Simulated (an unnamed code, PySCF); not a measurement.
The pair A = PH3 (SMILES P) (first 4 atoms), B = CH3F (SMILES CF); geometry from B3LYP-D3(BJ)/def2-TZVP.
(charge 0, multiplicity 1):
```
atom    x (Å)    y (Å)    z (Å)
----  -------  -------  -------
P      0.1038  -0.2056   0.8962
H      0.1924  -0.2524  -0.5198
H      0.4516   1.1655   0.9686
H      1.4343  -0.6506   1.0901
C     -0.2326  -0.1438   4.6257
F      0.8559   0.4050   3.9512
H     -0.9189  -0.5633   3.8902
H      0.1307  -0.9239   5.2955
H     -0.7224   0.6459   5.1962
```

Correlated levels freeze the cores. CBS(a, b) extrapolates the correlation energy as X⁻³ and adds the Hartree–Fock energy of set b. MP2 and its Hartree–Fock in aug-cc-pV(T+d)Z are density fitted.

The values were computed with the unnamed code with Gaussian orbitals; PySCF for the dispersion terms.

The monomers are drawn apart, rigid, along the line of their centres of mass. Counterpoise-corrected interaction energies (kcal/mol):

```tsv
level	R = 4.706 Å	R = 5.988 Å
PBE/def2-TZVPPD	-0.4195	-0.1228
PBE-D3(BJ)/def2-TZVPPD	-0.6371	-0.1785
wB97M-V/def2-TZVPPD	-0.5546	-0.1737
MP2/CBS(aug-cc-pV(D+d)Z, aug-cc-pV(T+d)Z) + ΔCCSD(T)/aug-cc-pV(D+d)Z	-0.5560	-0.1729
```

**Question.** R is the distance of the centres of mass. Find the local exponent m of E ∝ R⁻ᵐ between the two points.

**Answer.** 
m = ln(E₁/E₂)/ln(R₂/R₁): PBE/def2-TZVPPD 5.1; PBE-D3(BJ)/def2-TZVPPD 5.3; wB97M-V/def2-TZVPPD 4.8; MP2/CBS(aug-cc-pV(D+d)Z, aug-cc-pV(T+d)Z) + ΔCCSD(T)/aug-cc-pV(D+d)Z 4.8. For scale, two fixed dipoles give m = 3, dipole and quadrupole 4, quadrupoles 5, and dispersion or dipole-induced dipole 6 at long range; at these distances several terms mix, and what is left of overlap and damping shifts m, so it need not match one of them.
